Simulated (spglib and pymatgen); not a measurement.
Simulated powder pattern, Cu Kα, λ = 1.54184 Å (kinematic, ideal powder, no thermal factors, no anomalous dispersion; the 14 strongest lines at most, above 1 %, up to 2θ = 90°):

| 2θ (°) | I/Imax (%) |
|---|---|
| 29.24 | 9.5 |
| 32.79 | 52 |
| 36.02 | 100 |
| 43.84 | 93 |
| 44.50 | 17 |
| 47.05 | 22 |
| 51.85 | 11 |
| 54.14 | 15 |
| 56.36 | 18 |
| 62.72 | 18 |
| 70.19 | 16 |
| 76.39 | 16 |
| 80.12 | 13 |
| 85.18 | 13 |

**Question.** Pick the candidate that matches the pattern.
(A) YbZn2, Imma (No. 74), a = 4.5505 Å, b = 7.2384 Å, c = 7.5078 Å, α = β = γ = 90.00°
(B) YbZn, Pm-3m (No. 221), a = b = c = 3.6118 Å, α = β = γ = 90.00°
(C) YbZn13, Fm-3c (No. 226), a = b = c = 12.2161 Å, α = β = γ = 90.00°
(D) ZnS, P3m1 (No. 156), a = b = 3.8087 Å, c = 43.5887 Å, α = β = 90.00°, γ = 120.00°

**Answer.** C, YbZn13, Fm-3c (No. 226), a = b = c = 12.2161 Å, α = β = γ = 90.00°

Other candidates: ZnS, DFT-relaxed, Materials Project mp-556815; YbZn, DFT-relaxed, Materials Project mp-1703; YbZn2, DFT-relaxed, Materials Project mp-657.

Coordinates from mp-1194047 of the Materials Project (computed, not measured). Worked out with spglib and pymatgen to 0.01 Å.
